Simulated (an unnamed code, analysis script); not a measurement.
**Sr2NiWO6: magnetic anisotropy by several levels**

Wanted: the easy axis, the anisotropy energy and the orbital moments of Sr2NiWO6, with the cost of each level.

Calculated with the unnamed code; PBE, PAW set soft_2.

**1. Starting point**

It takes space group I4/m (No. 87, tetragonal). The conventional cell has a = 5.557 Å, b = 5.557 Å, c = 7.913 Å, α = 90.00°, β = 90.00°, γ = 90.00°. Nearest to Sr lie 12 O at 2.62 to 2.97 Å. Nearest to Ni lie 6 O at 2.02 to 2.04 Å. Nearest to W lie 6 O at 1.92 to 1.94 Å. O has 1 W at 1.92 Å and 1 Ni at 2.04 Å and 4 Sr at 2.62 to 2.97 Å nearest. Nearest to O lie 1 W at 1.94 Å and 1 Ni at 2.02 Å and 4 Sr at 2.78 Å. Farther neighbours and most contacts between anions are not listed.

**2. The collinear state**

A collinear run comes first: it shows whether moments survive, and how large they are.

Input file input.yaml:

```yaml
crystal:
  lattice:
    - [-2.77855, 2.77855, 3.95655]
    - [2.77855, -2.77855, 3.95655]
    - [2.77855, 2.77855, -3.95655]
  atoms:
    - { symbol: Sr, position: [0.75, 0.25, 0.5] }
    - { symbol: Sr, position: [0.25, 0.75, 0.5] }
    - { symbol: Ni, position: [0.0, 0.0, 0.0], spin: 2.0 }
    - { symbol: W, position: [0.5, 0.5, 0.0] }
    - { symbol: O, position: [0.227, 0.289, 0.516] }
    - { symbol: O, position: [0.289, 0.773, 0.062] }
    - { symbol: O, position: [0.773, 0.711, 0.484] }
    - { symbol: O, position: [0.711, 0.227, 0.938] }
    - { symbol: O, position: [0.255, 0.255, 0.0] }
    - { symbol: O, position: [0.745, 0.745, 0.0] }
magnetization:
  spin_polarized: true
kpoints:
  mp_grid: { grid: [4, 4, 4] }
hamiltonian:
  xc: pbe
scf:
  occupations: { method: fermi_dirac, width: 0.05 }
  max_iter: 120
  convergence: { dr2_threshold: 1.0e-08 }
output:
  write_density: true
  write_potential: true
  elf: true
  volumetric_format: npy
```

The run is started by

```
$ dft run input.yaml --threads 1 --pin off --max-ram 2560MiB --backend cpu --events-out ev --progress --plain --runs-dir out
```

Numbers of over 12 decimals in the logs are rounded to 6 here.

The program printed:

```text
Engine: dft, aarch64-unknown-linux-gnu
Pseudopotentials: kind: paw
Pseudopotential: Sr, paw, valence charge 10, recommended cutoff 420 eV (normal), Sr.paw
Pseudopotential: Ni, paw, valence charge 18, recommended cutoff 420 eV (normal), Ni.paw
Pseudopotential: W, paw, valence charge 14, recommended cutoff 420 eV (normal), W.paw
Pseudopotential: O, paw, valence charge 6, recommended cutoff 420 eV (normal), O.paw
Functional definition: PBE
  parameter kappa = 0.804
  parameter beta = 0.066725
  exchange = pbe_x(kappa = kappa, mu = beta*pi^2/3)
  correlation = pbe_c(beta = beta)
Crystal: 10 atoms, lattice volume = 122.184 Å³
Basis set: ecut = 420 eV, 2421 PW (Γ)
Bands: 55, of which v1, the nominal top of the filled ones, is band 44 counted from 1 (43 counted from 0)
Symmetry: 8 space group operations
Space group: I4/m (ITA 87), of the structure as read, at distance tolerance 5.0e-5 Å
Magnetic group: BNS 87.75 (UNI 735), of the structure as read, at distance tolerance 5.0e-5 Å
k-points: 14 of 64
Non-local potential: Sr, projectors of the file, l = 0: 3, l = 1: 2, l = 2: 2
Non-local potential: Ni, projectors of the file, l = 0: 3, l = 1: 2, l = 2: 3, l = 3: 1
Non-local potential: W, projectors of the file, l = 0: 3, l = 1: 2, l = 2: 2, l = 3: 1
Non-local potential: O, projectors of the file, l = 0: 2, l = 1: 2, l = 2: 1
PAW form: soft (Blöchl's): semilocal exchange-correlation on the pseudo side does not see the compensation charge
PAW one-centre angular grid: Sr, 110 points (default); XC on 64 Gauss nodes
PAW one-centre angular grid: Ni, 590 points (default); XC on 64 Gauss nodes
PAW one-centre angular grid: W, 590 points (default); XC on 64 Gauss nodes
PAW one-centre angular grid: O, 110 points (default); XC on 64 Gauss nodes
Initial density: superposition of atomic densities (chi_scale 0.1, normalization cell, long waves kept (reshape's long-wave potential 0.01 eV rms))
Starting moments: Σ|m| = 2 μB on 1 of 10 sites
Initial wavefunctions: pseudopotential atomic-orbital guess
Functional: x = pbe(κ = 0.804, μ = 0.219515), c = pbe(β = 0.066725)
SCF iter   1: F=—  HF=-26732.238024 eV  |F-HF|=—  |Δ(HF+E_count)|=         —  Δρ=1.16e-1 (↑5.46e-2 ↓1.16e-1)  dr2=4.45e1  dr2_m=1.74e0  M=1.465 μB ∫|m|=1.471 μB  β_m=0.30  ethr=3.10e-3  ⟨swp⟩=8.5  Hψ=7027  notcnv=0
Mixer restart at iter 1: flushing history
preconditioner: auto → Kerker (q_TF=auto, 2.583 Å⁻¹)  [metal: Δε(μ)=0.045 eV  Ē_g=13.412 eV  σ=0.050 eV  W_gap=0.21  n_scr=26 (ndim 8)  ℏωp=27.7 eV  f_vac=0.000  D(μ)=1.66/eV (n_scr^D=8)]
spin=Collinear: Kerker preconditioning applied to the charge; magnetization (m = ρ↑ − ρ↓) channel mixes plain (no charge-response kernel on spin).
SCF iter   2: F=—  HF=-26729.311053 eV  |F-HF|=—  |Δ(HF+E_count)|=    2.93e0  Δρ=4.49e-2 (↑3.64e-2 ↓4.49e-2)  dr2=1.55e1  dr2_m=2.47e-1  M=1.998 μB ∫|m|=2.026 μB  β_m=0.39  ethr=3.10e-3  ⟨swp⟩=3.2  Hψ=3462  notcnv=0  defer=100
preconditioner: auto → Resta (q_TF=auto, 2.583 Å⁻¹)  ε∞=5.4  [insulator: Δε(μ)=0.465 eV  Ē_g=13.267 eV  σ=0.050 eV  W_gap=0.98  n_scr=26 (ndim 8)  ℏωp=27.7 eV  f_vac=0.000  D(μ)=0.04/eV (n_scr^D=0)  ε∞_Penn≈5.4]
spin=Collinear: Resta preconditioning applied to the charge; magnetization (m = ρ↑ − ρ↓) channel mixes plain (no charge-response kernel on spin).
SCF iter   3: F=—  HF=-26726.321231 eV  |F-HF|=—  |Δ(HF+E_count)|=    2.99e0  Δρ=2.36e-2 (↑1.68e-2 ↓2.36e-2)  dr2=2.97e0  dr2_m=5.30e-2  M=1.999 μB ∫|m|=2.046 μB  β_m=0.45  ethr=3.10e-3  ⟨swp⟩=3.7  Hψ=3328  notcnv=0  defer=98
SCF iter   4: F=—  HF=-26725.781205 eV  |F-HF|=—  |Δ(HF+E_count)|=   5.40e-1  Δρ=9.39e-3 (↑7.08e-3 ↓9.39e-3)  dr2=2.29e-1  dr2_m=6.06e-3  M=2.000 μB ∫|m|=2.086 μB  β_m=0.57  ethr=3.10e-3  ⟨swp⟩=4.2  Hψ=2748  notcnv=0  defer=93
SCF iter   5: F=—  HF=-26725.819843 eV  |F-HF|=—  |Δ(HF+E_count)|=   3.86e-2  Δρ=6.22e-3 (↑3.08e-3 ↓6.22e-3)  dr2=6.26e-2  dr2_m=8.41e-3  M=2.000 μB ∫|m|=2.086 μB  β_m=0.74  ethr=2.60e-4  ⟨swp⟩=2.9  Hψ=3235  notcnv=0  defer=103
SCF iter   6: F=—  HF=-26725.838825 eV  |F-HF|=—  |Δ(HF+E_count)|=   1.90e-2  Δρ=4.52e-3 (↑1.81e-3 ↓4.52e-3)  dr2=4.30e-2  dr2_m=2.55e-3  M=2.000 μB ∫|m|=2.092 μB  β_m=0.75  ethr=7.11e-5  ⟨swp⟩=3.5  Hψ=2768  notcnv=0  defer=104
SCF iter   7: F=—  HF=-26725.833083 eV  |F-HF|=—  |Δ(HF+E_count)|=   5.74e-3  Δρ=1.49e-3 (↑1.49e-3 ↓8.32e-4)  dr2=4.64e-3  dr2_m=4.91e-4  M=2.000 μB ∫|m|=2.087 μB  β_m=0.73  ethr=4.89e-5  ⟨swp⟩=2.6  Hψ=2905  notcnv=0  defer=103
SCF iter   8: F=—  HF=-26725.832936 eV  |F-HF|=—  |Δ(HF+E_count)|=   1.47e-4  Δρ=5.46e-4 (↑5.46e-4 ↓3.44e-4)  dr2=7.27e-4  dr2_m=4.16e-5  M=2.000 μB ∫|m|=2.087 μB  β_m=0.87  ethr=5.27e-6  ⟨swp⟩=2.2  Hψ=2397  notcnv=0  defer=101
SCF iter   9: F=—  HF=-26725.833101 eV  |F-HF|=—  |Δ(HF+E_count)|=   1.65e-4  Δρ=3.30e-4 (↑3.24e-4 ↓3.30e-4)  dr2=4.18e-4  dr2_m=6.36e-6  M=2.000 μB ∫|m|=2.088 μB  β_m=0.68  ethr=8.26e-7  ⟨swp⟩=2.1  Hψ=2489  notcnv=0  defer=101
SCF iter  10: F=—  HF=-26725.833016 eV  |F-HF|=—  |Δ(HF+E_count)|=   8.49e-5  Δρ=6.05e-5 (↑2.98e-5 ↓6.05e-5)  dr2=7.17e-6  dr2_m=6.43e-7  M=2.000 μB ∫|m|=2.088 μB  β_m=0.84  ethr=4.75e-7  ⟨swp⟩=2.0  Hψ=2113  notcnv=0  defer=101
SCF iter  11: F=—  HF=-26725.833020 eV  |F-HF|=—  |Δ(HF+E_count)|=   4.08e-6  Δρ=2.42e-5 (↑1.35e-5 ↓2.42e-5)  dr2=1.21e-6  dr2_m=4.61e-8  M=2.000 μB ∫|m|=2.088 μB  β_m=0.83  ethr=8.15e-9  ⟨swp⟩=2.0  Hψ=2467  notcnv=0  defer=101
SCF iter  12: F=—  HF=-26725.833021 eV  |F-HF|=—  |Δ(HF+E_count)|=   2.02e-7  Δρ=9.34e-6 (↑7.92e-6 ↓9.34e-6)  dr2=2.83e-7  dr2_m=1.22e-9  M=2.000 μB ∫|m|=2.088 μB  β_m=0.71  ethr=1.38e-9  ⟨swp⟩=2.0  Hψ=2775  notcnv=0  defer=101
SCF iter  13: F=—  HF=-26725.833021 eV  |F-HF|=—  |Δ(HF+E_count)|=   1.28e-8  Δρ=1.70e-6 (↑1.70e-6 ↓1.64e-6)  dr2=1.66e-8  dr2_m=3.84e-11  M=2.000 μB ∫|m|=2.088 μB  β_m=0.86  ethr=3.21e-10  ⟨swp⟩=2.0  Hψ=2156  notcnv=0  defer=101
SCF iter  14: F=-26725.833021 eV  HF=-26725.833021 eV  |F-HF|=5.64e-10  |Δ(HF+E_count)|=   1.72e-8  Δρ=7.35e-7 (↑6.08e-7 ↓7.35e-7)  dr2=1.91e-9  dr2_m=2.86e-11  M=2.000 μB ∫|m|=2.088 μB  ethr=1.14e-11  ⟨swp⟩=11.1  Hψ=6483  notcnv=0
SCF 1 converged in 14 iterations: F = -26725.833021 eV  dr2 = 1.91e-9
  greatest PAW one-centre occupation: 1.002 electrons in one spin orbital (limit 2), on the Ni atom at site 2 (counted from 0), in its partial waves of l = 1
SCF converged after 14 iterations
Magnetization: 2.0000 μB (45.0000 up, 43.0000 down)
Absolute magnetization: 2.0877 μB (∫|ρ↑−ρ↓|, with the PAW one-centre terms)
Spin contamination: 0.0069 ħ² per cell (⟨S²⟩ above its minimum at these occupations)
Per-site moments (μB) at R_I (Å): [(-0.00148764, 1.081956), (-0.00148764, 1.081956), (1.575161, 0.83235920625), (0.021613, 0.790928), (0.059425, 0.790928), (0.059425, 0.790928), (0.059425, 0.790928), (0.059425, 0.790928), (0.057528, 0.79971766875), (0.057528, 0.79971766875)]
Free energy (F): -26725.833021 eV
Harris-Foulkes:  -26725.833021 eV  (|F-HF|=5.64e-10)
Internal energy: -26725.833014 eV  (E = F + TS)
E sigma→0 (E₀):  -26725.833017 eV
Entropy (-TS):   -0.000006 eV (-0.001 meV/atom)
Fermi energy:    11.958632 eV
--- Per-component energies (eV) ---
  E_band       = -660.364480
  E_kinetic    = 2271.276276
  E_local      = -8753.987531  (includes V_loc(G=0)·N_el)
  E_nonlocal   = 1329.839339
  E_hartree    = 3337.915861
  E_xc         = -1142.601760
  E_vxc        = -1239.071077  (∫ρ·V_xc dr)
  E_paw        = -16529.652146  (= ΣΔE_a)
  E_vpaw       = -944.267375  (= ΣTr[D̂ρ^β])
  E_aug_tail   = 0.015337  (compensation charges beyond the density's cutoff)
  E_ewald      = -7238.638391
  E_smearing   = -0.000006  (= −TS)
  E_closure    = 0.000000  (closes the sum)
  Σ components = -26725.833021   (vs F -26725.833021, Δ=0.00e0)
--- Band table (eV; the first three rows and the last of 28) ---
  k-point 0 ↑: bands = [... 40 lower, 9.5978, 9.9322, 10.1307, 10.1307, 10.2657, 13.6217, 13.6217, 13.7628, ... 7 higher]
  k-point 1 ↑: bands = [... 40 lower, 10.0326, 10.0531, 10.3454, 10.3519, 10.9621, 13.5372, 13.8770, 13.9638, ... 7 higher]
  k-point 2 ↑: bands = [... 40 lower, 9.9795, 10.0388, 10.2039, 10.5463, 10.7297, 13.4661, 14.2362, 14.2518, ... 7 higher]
  k-point 13 ↓: bands = [... 40 lower, 10.4091, 11.2848, 11.2848, 12.4236, 12.9089, 13.7444, 14.2986, 14.2986, ... 7 higher]
```

Elapsed: 22 s, on 1 thread of Arm Neoverse V1, shared host; peak memory 0.49 GiB.

The column dr2 measures how far the density is from self-consistency, as an energy; F and HF (Harris–Foulkes) agree once it is small.

Spin moment in the atom's sphere by atom:

```tsv
atom	spin moment in the atom's sphere (μB)
Sr1	0.00
Sr2	0.00
Ni3	1.58
W4	0.02
O5	0.06
O6	0.06
O7	0.06
O8	0.06
O9	0.06
O10	0.06
```

Tables count atoms from 1; parts of the log count from 0.

The run ends ferromagnetic, with a net moment of 2 μB a cell. With one Ni atom carrying the moment, parallel order of its images is forced by the cell, not found.

Spin density in the ac plane of the conventional cell at fractional y = 0.000, with atoms of Sr and Ni and W and O within 0.2 Å of it.

Ten even steps from '0' (0.0 e/Å³) to '9' (4.5 e/Å³), each cell a mean:
```
600000000000003
100000000000000
000000000000000
000000000000000
000000000000000
000000000000000
000000000000000
000000000000000
000000000000000
000000000000000
000000000000000
000000000000000
000000000000000
000000000000000
000000000000000
000000000000000
000000000000000
000000000000000
000000000000000
300000000000001
910000000000005
```
Columns run along a (5.6 Å), rows up along c (7.9 Å), edges of the conventional cell, whose origin can differ from the input's. Atoms in or near the plane, at fractional coordinates: Sr at (0.50, 0.75), Sr at (0.50, 0.25), Ni at (0.00, 0.00), W at (0.00, 0.50), O at (0.00, 0.26), O at (0.00, 0.74).

Valence density in the ac plane of the conventional cell at fractional y = 0.000, with atoms of Sr and Ni and W and O within 0.2 Å of it. It is the smooth field of the valence electrons, not physical close to the nuclei.

Ten steps, logarithmic in the rise over the least value, from '0' (0 e/Å³) to '9' (42 e/Å³), each cell a mean:
```
962000000000148
431000000000024
110000121100001
321001343200013
541002434310135
641002434310135
431001343210024
210000121100012
431000000000024
552100000000145
553100000000245
542000000000135
321000010000013
321001232100012
531002344310124
642002434310135
531002444310024
210001233100012
210000011000012
641000000000036
972000000000149
```
Columns run along a (5.6 Å), rows up along c (7.9 Å), edges of the conventional cell, whose origin can differ from the input's. Atoms in or near the plane, at fractional coordinates: Sr at (0.50, 0.75), Sr at (0.50, 0.25), Ni at (0.00, 0.00), W at (0.00, 0.50), O at (0.00, 0.26), O at (0.00, 0.74).

ELF in the ac plane of the conventional cell at fractional y = 0.000, with atoms of Sr and Ni and W and O within 0.2 Å of it. It is the smooth field of the valence electrons, not physical close to the nuclei.

Values, 21 rows by 15 columns, each cell a mean:
```
0.51 0.37 0.19 0.10 0.10 0.09 0.05 0.03 0.04 0.08 0.11 0.10 0.13 0.29 0.45
0.21 0.22 0.14 0.08 0.06 0.05 0.10 0.16 0.13 0.06 0.06 0.07 0.11 0.18 0.22
0.28 0.23 0.14 0.06 0.05 0.21 0.52 0.67 0.61 0.35 0.08 0.04 0.10 0.20 0.27
0.75 0.68 0.42 0.10 0.15 0.61 0.81 0.78 0.81 0.77 0.33 0.06 0.26 0.59 0.72
0.60 0.79 0.67 0.18 0.27 0.79 0.71 0.28 0.52 0.83 0.54 0.10 0.46 0.78 0.69
0.49 0.77 0.69 0.20 0.26 0.79 0.72 0.26 0.49 0.82 0.53 0.11 0.49 0.79 0.64
0.72 0.72 0.53 0.15 0.13 0.62 0.83 0.76 0.79 0.76 0.33 0.08 0.35 0.68 0.74
0.41 0.35 0.22 0.10 0.06 0.20 0.54 0.70 0.64 0.36 0.09 0.07 0.15 0.29 0.40
0.55 0.42 0.17 0.12 0.11 0.07 0.10 0.18 0.15 0.08 0.09 0.13 0.13 0.31 0.51
0.46 0.65 0.33 0.16 0.19 0.13 0.05 0.02 0.04 0.10 0.18 0.18 0.20 0.55 0.55
0.22 0.62 0.39 0.17 0.21 0.16 0.07 0.02 0.04 0.12 0.20 0.19 0.22 0.61 0.43
0.60 0.58 0.26 0.15 0.17 0.10 0.06 0.05 0.04 0.07 0.14 0.16 0.16 0.46 0.63
0.41 0.31 0.15 0.11 0.08 0.09 0.26 0.40 0.33 0.14 0.07 0.10 0.12 0.22 0.38
0.59 0.53 0.34 0.11 0.08 0.38 0.72 0.82 0.79 0.57 0.16 0.07 0.23 0.46 0.57
0.65 0.78 0.63 0.18 0.21 0.72 0.78 0.56 0.70 0.83 0.44 0.09 0.44 0.75 0.71
0.45 0.77 0.70 0.20 0.28 0.80 0.67 0.15 0.42 0.82 0.56 0.11 0.49 0.80 0.62
0.73 0.77 0.59 0.15 0.22 0.75 0.79 0.53 0.66 0.82 0.47 0.08 0.39 0.74 0.77
0.58 0.48 0.27 0.07 0.08 0.44 0.76 0.82 0.80 0.62 0.21 0.04 0.16 0.39 0.56
0.16 0.16 0.11 0.07 0.04 0.09 0.29 0.43 0.37 0.17 0.05 0.05 0.09 0.14 0.16
0.34 0.29 0.17 0.09 0.08 0.07 0.05 0.05 0.05 0.06 0.07 0.08 0.12 0.25 0.33
0.61 0.39 0.19 0.10 0.11 0.11 0.06 0.02 0.04 0.09 0.11 0.10 0.13 0.30 0.53
```
Columns run along a (5.6 Å), rows up along c (7.9 Å), edges of the conventional cell, whose origin can differ from the input's. Atoms in or near the plane, at fractional coordinates: Sr at (0.50, 0.75), Sr at (0.50, 0.25), Ni at (0.00, 0.00), W at (0.00, 0.50), O at (0.00, 0.26), O at (0.00, 0.74).

The folder named start holds the saved collinear state.

**3. Moments along [001], mesh 3×3×3**

Spin–orbit coupling ties the moments to the lattice. One self-consistent run is made for each direction, alike in all else, and the energies are subtracted.

Changes to input.yaml since step 2:

```diff
@@ -8,3 +8,3 @@
     - { symbol: Sr, position: [0.25, 0.75, 0.5] }
-    - { symbol: Ni, position: [0.0, 0.0, 0.0], spin: 2.0 }
+    - { symbol: Ni, position: [0.0, 0.0, 0.0], spin: 1.58, spin_axis: [0.0, 0.0, 1.0] }
     - { symbol: W, position: [0.5, 0.5, 0.0] }
@@ -16,6 +16,4 @@
     - { symbol: O, position: [0.745, 0.745, 0.0] }
-magnetization:
-  spin_polarized: true
 kpoints:
-  mp_grid: { grid: [4, 4, 4] }
+  mp_grid: { grid: [3, 3, 3] }
 hamiltonian:
@@ -26,3 +24,9 @@
   convergence: { dr2_threshold: 1.0e-08 }
+basis:
+  ecutwfc: 420.0
+magnetization:
+  noncollinear: true
+  spin_orbit: true
 output:
+  hubbard: { sites: [{ species: Ni, l: d }, { species: W, l: d }] }
   write_density: true
@@ -31 +35,7 @@
   volumetric_format: npy
+checkpoint:
+  read: start
+  write: ck
+  compress: false
+  write_wavefunctions: false
+  write_every: 100000
```

The program printed:

```text
Warning: checkpoint.read: spin treatment differs: saved collinear, current noncollinear; the saved charge density seeds this run and the saved magnetisation is carried along the axis that this deck's starting moments share; the saved density holds an absolute magnetisation of 2.1e0 μB; saved orbitals and DFT+U occupations are not carried; the saved PAW projector densities are carried along that axis
[...]
Crystal: 10 atoms, lattice volume = 122.184 Å³
Basis set: ecut = 420 eV, 2421 PW (Γ)
Bands: 108, of which v1, the nominal top of the filled ones, is band 88 counted from 1 (87 counted from 0)
Symmetry: 8 space group operations
[...]
k-points: 6 of 27
Projection manifold: j_resolved (fully-relativistic pseudo-atomic orbitals)
[...]
Starting moments: Σ|m| = 1.58 μB on 1 of 10 sites; this step starts from the density that it was given
[...]
iter 1 solved again at ethr=6.33e-6 eV; its pass at ethr=3.10e-3 eV (dr2=5.57e-3 eV) is discarded
SCF iter   1: F=—  HF=-26751.986618 eV  |F-HF|=—  |Δ(HF+E_count)|=         —  Δρ=1.93e-3  dr2=3.18e-3  dr2_m=1.29e-3  ethr=6.33e-6  |M|=1.99e0 ∫|m|=2.09e0 μB  |m|>n=0.0e0 m-floor=0.0e0 τ_xc=0.0e0 mc-row=0.0e0  β_m=0.30  ⟨swp⟩=3.5  Hψ=5251  notcnv=0
[...]
spin=Noncollinear: Resta preconditioning applied to the charge; magnetization (m_x, m_y, m_z) channels mix plain (no charge-response kernel on spin).
SCF iter   2: F=—  HF=-26751.982244 eV  |F-HF|=—  |Δ(HF+E_count)|=   4.37e-3  Δρ=1.73e-3  dr2=9.93e-4  dr2_m=8.51e-4  ethr=3.62e-6  |M|=1.99e0 ∫|m|=2.08e0 μB  |m|>n=0.0e0 m-floor=0.0e0 τ_xc=1.2e-3 mc-row=0.0e0  β_m=0.58  ⟨swp⟩=2.0  Hψ=1221  notcnv=0
[...]
SCF iter   9: F=-26751.981338 eV  HF=-26751.981338 eV  |F-HF|=2.36e-10  |Δ(HF+E_count)|=   5.17e-8  Δρ=3.09e-6  dr2=7.32e-9  dr2_m=1.31e-9  ethr=1.14e-11  |M|=1.99e0 ∫|m|=2.08e0 μB  |m|>n=0.0e0 m-floor=0.0e0 τ_xc=5.6e-3 mc-row=0.0e0  ⟨swp⟩=5.8  Hψ=2649  notcnv=0
SCF 1 converged in 9 iterations: F = -26751.981338 eV  dr2 = 7.32e-9
[...]
SCF converged after 9 iterations
Magnetization: |M| = 1.9907 μB,  M = (-0.0000, -0.0000, +1.9907) μB
Absolute magnetization: 2.0842 μB (∫|m|, with the PAW one-centre terms)
  site 0: m = (-0.0000, -0.0000, -0.0015) μB, |m| = 0.0015 μB  (R = 1.08 Å)
  site 1: m = (-0.0000, -0.0000, -0.0015) μB, |m| = 0.0015 μB  (R = 1.08 Å)
  site 2: m = (+0.0000, -0.0000, +1.5684) μB, |m| = 1.5684 μB  (R = 0.83 Å)
  site 3: m = (+0.0000, +0.0000, +0.0212) μB, |m| = 0.0212 μB  (R = 0.79 Å)
  site 4: m = (+0.0000, +0.0000, +0.0594) μB, |m| = 0.0594 μB  (R = 0.79 Å)
  site 5: m = (+0.0000, -0.0000, +0.0594) μB, |m| = 0.0594 μB  (R = 0.79 Å)
  site 6: m = (+0.0000, +0.0000, +0.0594) μB, |m| = 0.0594 μB  (R = 0.79 Å)
  site 7: m = (+0.0000, -0.0000, +0.0594) μB, |m| = 0.0594 μB  (R = 0.79 Å)
  site 8: m = (-0.0000, -0.0000, +0.0572) μB, |m| = 0.0572 μB  (R = 0.80 Å)
  site 9: m = (-0.0000, +0.0000, +0.0572) μB, |m| = 0.0572 μB  (R = 0.80 Å)
Free energy (F): -26751.981338 eV
[...]
Internal energy: -26751.981336 eV  (E = F + TS)
E sigma→0 (E₀):  -26751.981337 eV
Entropy (-TS):   -0.000003 eV (-0.000 meV/atom)
Fermi energy:    11.873162 eV
[...]
--- Band table (eV; the first three rows and the last of 6) ---
  k-point 0: bands = [... 84 lower, 10.2549, 10.3667, 10.4600, 10.5245, 12.4326, 12.6254, 13.5118, 13.6270, ... 16 higher]
  k-point 1: bands = [... 84 lower, 10.4672, 10.9169, 11.1457, 11.1876, 12.5709, 13.1686, 13.4717, 13.5653, ... 16 higher]
  k-point 2: bands = [... 84 lower, 10.8812, 10.9361, 11.1029, 11.2209, 13.1451, 13.3026, 13.5078, 13.5541, ... 16 higher]
  k-point 5: bands = [... 84 lower, 10.8816, 11.0672, 11.1141, 11.2063, 12.9476, 13.1418, 13.6008, 13.6908, ... 16 higher]
--- Occupation matrices: 2 shells (Löwdin-built; ε = 2.00e-2, provisional) ---
  Ni2 d_3D: site group C4h (4/m)
  Ni2 d_3D spinor Tr n = 8.3628  λ = 0.241 0.243 0.976 0.977 0.979 0.987 0.988 0.988 0.992 0.994  [2× z2 0.50 (Eg 1.00) E1/2g(0.50) | 8× xz 0.25 (T2g 0.75) E3/2g(0.63)]
  W3 d_5D: site group C4h (4/m)
  W3 d_5D spinor Tr n = 3.9045  λ = 0.367 0.373 0.373 0.377 0.385 0.386 0.401 0.408 0.417 0.418  [10× z2 0.20 (T2g 0.60) E3/2g(0.60)]
  Tr n, λ and their labels are of the run-group-symmetrised matrices; stabiliser: 8 of 16 elements of G0×{1,Θ} (closed), max defect 3.3e-15 at τ = 4.2e-3
```

It took 47 s on 1 thread; peak memory 0.79 GiB.

It ends ferromagnetic, with 1.57 μB on the largest site. The orbital moment of Ni no. 3 has a size of 0.14 μB.

Orbital moment of the d or f shell by atom:

```tsv
atom	x (μB)	y (μB)	z (μB)	size
Ni3	0.000	0.000	0.142	0.142
W4	0.000	0.000	0.000	0.000
```

[end of part 1 of 2]

[Logs and program files are shortened in this print: banners, set-up blocks, solver, clock and traceback lines can be left out without a mark of their own.]

[Logs are printed without paths, hosts, clocks, repeated set-up lines and the standing remarks that a program may print on its own settings, such as how far it seeks lower states.]

[Hosts, paths, dates, database ids (printed as entryN), source tags and the programs' standing remarks are cut or masked in the printed files.]
